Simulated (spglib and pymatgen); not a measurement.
Space group P6₃/mmc (No. 194); a = b = 6.620 Å, c = 4.953 Å, α = β = 90.00°, γ = 120.00°

```json
[
 {"atom": "Y", "site": "2c", "symmetry": "-6m2", "x": "0.3333", "y": "0.6667", "z": "0.2500"},
 {"atom": "Hg", "site": "6h", "symmetry": "mm2", "x": "0.3303", "y": "0.1652", "z": "0.2500"}
]
```

What layers does a cut along (100) meet, and what is the surface unit cell?

Surface mesh 4.953 Å × 6.620 Å, angle 90.0°, area 32.79 Å². The stacking repeats (up to a lateral shift) every 5.733 Å. Layers (atoms within 0.1 Å grouped), per mesh:

```
layer  height (Å)  atoms  gap to next (Å)
-----  ----------  -----  ---------------
1            0.01   Y Hg             0.96
2            0.96    Hg2             1.89
3            2.86    Hg2             0.96
4            3.81   Hg Y             1.93
```

Structure: Materials Project mp-30726, relaxed with DFT. By spglib and pymatgen, symprec 0.01 Å.
